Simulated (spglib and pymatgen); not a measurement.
# CsFeI₄: one structure

Space group P2₁/c (No. 14); a = 7.378 Å, b = 18.610 Å, c = 8.463 Å, α = γ = 90.00°, β = 107.73°

```json
[
 {"atom": "Cs", "site": "4e", "symmetry": "1", "x": "0.1817", "y": "0.3682", "z": "0.2979"},
 {"atom": "Fe", "site": "4e", "symmetry": "1", "x": "0.1881", "y": "0.6270", "z": "0.2971"},
 {"atom": "I", "site": "4e", "symmetry": "1", "x": "0.2704", "y": "0.5534", "z": "0.0752"},
 {"atom": "I", "site": "4e", "symmetry": "1", "x": "0.1710", "y": "0.1527", "z": "0.2964"},
 {"atom": "I", "site": "4e", "symmetry": "1", "x": "0.6360", "y": "0.2459", "z": "0.1513"},
 {"atom": "I", "site": "4e", "symmetry": "1", "x": "0.2717", "y": "0.9459", "z": "0.0667"}
]
```

Question: Treat the ions as point charges Cs +1, Fe +3, I -1: what are the Madelung potentials and the lattice sum per formula unit?

Answer: Ewald energy -50.49 eV per CsFeI4 (-4871 kJ/mol). Potentials: Cs (4e) -6.02 V, Fe (4e) -20.24 V, I (4e at 0.270, 0.553, 0.075) 7.82 V, I (4e at 0.171, 0.153, 0.296) 8.79 V, I (4e at 0.636, 0.246, 0.151) 8.83 V, I (4e at 0.272, 0.946, 0.067) 8.78 V (zero of potential: the cell average). This is the point-charge term alone, without repulsion, polarisation or covalency.

Coordinates from mp-568620 of the Materials Project (computed, not measured). Worked out with spglib and pymatgen to 0.01 Å.
